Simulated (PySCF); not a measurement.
Gas-phase reaction: 2 SnH2Cl2 ⇌ SnH2 + 2 HCl + SnCl2

Energies from PySCF, thermal terms from the rigid-rotor harmonic-oscillator model, ideal gas at 1 bar. † marks an energy on the PBE0/def2-TZVP geometry and frequencies. MP2 and CCSD(T) freeze the core. All species are closed-shell singlets. Sn: scalar-relativistic def2 core potential, no spin-orbit coupling. SnH2Cl2, SnH2: computed as isolated molecules; such fragments, hydroxides, amides, oligomers or adducts are transient or little studied in the gas. MP2 isn't extrapolated to the basis-set limit. CCSD(T) isn't extrapolated to the basis-set limit.

PBE0/def2-QZVP† gives ΔH°(298 K) = 201 kJ.

Problem. What do CCSD(T)/def2-SVP†, M06-2X/def2-TZVP†, MP2/def2-SVP† give?

Solution. CCSD(T)/def2-SVP†: 198 kJ; M06-2X/def2-TZVP†: 235 kJ; MP2/def2-SVP†: 229 kJ. For scale, ΔH°(298 K) is 201 kJ at this level, 213 kJ at ωB97M-V/def2-TZVP†, and runs from -43 to 235 kJ over the 18 levels computed.
